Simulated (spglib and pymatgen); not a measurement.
NaLa₂OsO₆: monoclinic, a = 5.6550 Å, b = 6.0268 Å, c = 9.8463 Å, α = 90.00°, β = 124.36°, γ = 90.00°.

Task: Compute d for (2 3 -2) and (320) and their interplanar angle.

Result: d(2 3 -2) = 1.638 Å, d(320) = 1.383 Å, angle between normals 37.3°; both lie in the zone [4 -6 -5].

Task: Give the spacings of the planes (320) and (-2 3 2) and the angle between them.

Result: d(320) = 1.383 Å, d(-2 3 2) = 1.638 Å, angle between normals 92.7°; both lie in the zone [4 -6 13].

Task: Give the spacings of the planes (1 -1 3) and (321) and the angle between them.

Result: d(1 -1 3) = 1.829 Å, d(321) = 1.262 Å, angle between normals 50.3°; both lie in the zone [-7 8 5].

The structure is the DFT-relaxed one (GGA, GGA+U or r2SCAN) of Materials Project entry mp-12337. Worked out with spglib and pymatgen to 0.01 Å.
